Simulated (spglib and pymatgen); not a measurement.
```cif
data_Au9Rb9Sb6
_chemical_formula_sum 'Rb9 Sb6 Au9'
_space_group_name_H-M_alt 'R-3m :H'
_space_group_IT_number 166
_space_group_name_Hall '-R 3 2"'
_cell_length_a 6.53021
_cell_length_b 6.53021
_cell_length_c 21.92964
_cell_angle_alpha 90.000
_cell_angle_beta 90.000
_cell_angle_gamma 120.000
loop_
_atom_site_label
_atom_site_type_symbol
_atom_site_symmetry_multiplicity
_atom_site_Wyckoff_symbol
_atom_site_fract_x
_atom_site_fract_y
_atom_site_fract_z
_atom_site_occupancy
Rb1 Rb 3 b 0.00000 0.00000 0.50000 1
Rb2 Rb 6 c 0.00000 0.00000 0.08062 1
Sb1 Sb 6 c 0.00000 0.00000 0.24724 1
Au1 Au 9 e 0.00000 0.50000 0.00000 1
```

### Question
Compute the powder pattern for Cu Kα radiation (λ = 1.54184 Å).

### Answer
Simulated powder pattern, Cu Kα, λ = 1.54184 Å (kinematic, ideal powder, no thermal factors, no anomalous dispersion; the 30 strongest lines at most, above 1 %, up to 2θ = 90°):

| 2θ (°) | d (Å) | I/Imax (%) | hkl |
|---|---|---|---|
| 12.11 | 7.310 | 100 | (0003) |
| 16.19 | 5.476 | 10 | (1 0 -1 1) |
| 17.65 | 5.026 | 37 | (0 1 -1 2) |
| 25.70 | 3.466 | 37 | (0 1 -1 5) |
| 27.31 | 3.265 | 18 | (1 1 -2 0) |
| 29.97 | 2.981 | 25 | (1 1 -2 3) |
| 31.91 | 2.804 | 57 | (0 2 -2 1) |
| 32.68 | 2.740 | 27 | (1 0 -1 7) |
| 32.71 | 2.738 | 34 | (2 0 -2 2) |
| 35.73 | 2.513 | 69 | (0 2 -2 4) |
| 36.89 | 2.437 | 7.9 | (0009) |
| 36.92 | 2.435 | 48 | (1 1 -2 6) |
| 37.86 | 2.377 | 12 | (2 0 -2 5) |
| 43.12 | 2.098 | 7.8 | (1 2 -3 2) |
| 46.12 | 1.968 | 31 | (2 0 -2 8) |
| 47.31 | 1.921 | 14 | (1 2 -3 5) |
| 49.90 | 1.827 | 15 | (0 0 0 12) |
| 51.78 | 1.766 | 15 | (2 1 -3 7) |
| 52.83 | 1.733 | 8.1 | (0 2 -2 10) |
| 54.79 | 1.675 | 15 | (3 0 -3 6)+(0 3 -3 6) |
| 56.36 | 1.633 | 31 | (2 2 -4 0) |
| 56.48 | 1.629 | 9.2 | (2 0 -2 11) |
| 57.87 | 1.593 | 13 | (2 2 -4 3) |
| 64.30 | 1.449 | 9.3 | (0 2 -2 13) |
| 68.54 | 1.369 | 10 | (4 0 -4 4) |
| 69.28 | 1.356 | 7.9 | (2 2 -4 9) |
| 75.69 | 1.257 | 7.4 | (0 4 -4 8) |
| 77.37 | 1.233 | 7.9 | (0 2 -2 16) |
| 78.57 | 1.217 | 23 | (2 2 -4 12) |
| 82.50 | 1.169 | 9.5 | (4 1 -5 6)+(1 4 -5 6) |

The structure is the DFT-relaxed one (GGA, GGA+U or r2SCAN) of Materials Project entry mp-9274. (spglib and pymatgen; tolerance 0.01 Å.)
